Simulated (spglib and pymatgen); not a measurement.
**ErSiNi in Pnma**

```cif
data_Er4Ni4Si4
_chemical_formula_sum 'Er4 Si4 Ni4'
_space_group_name_H-M_alt 'Pnma'
_space_group_IT_number 62
_space_group_name_Hall '-P 2ac 2n'
_cell_length_a 6.75861
_cell_length_b 4.11154
_cell_length_c 7.08640
_cell_angle_alpha 90.000
_cell_angle_beta 90.000
_cell_angle_gamma 90.000
loop_
_atom_site_label
_atom_site_type_symbol
_atom_site_symmetry_multiplicity
_atom_site_Wyckoff_symbol
_atom_site_fract_x
_atom_site_fract_y
_atom_site_fract_z
_atom_site_occupancy
Er1 Er 4 c 0.00884 0.75000 0.29708 1
Si1 Si 4 c 0.30683 0.25000 0.41130 1
Ni1 Ni 4 c 0.18640 0.25000 0.08103 1
```

### Question
Do the factor-group analysis of the Γ-point phonons.

### Answer
Point group mmm, 12 atoms in the primitive cell, 36 modes. Γ = 6Ag + 3B1g + 6B2g + 3B3g + 3Au + 6B1u + 3B2u + 6B3u. Acoustic: B1u + B2u + B3u. IR active: 5B1u + 2B2u + 5B3u. Raman active: 6Ag + 3B1g + 6B2g + 3B3g. Silent: 3Au. (Labels as in phonopy's character tables, standard setting.)

Coordinates from mp-1213005 of the Materials Project (computed, not measured). (spglib and pymatgen; tolerance 0.01 Å.)
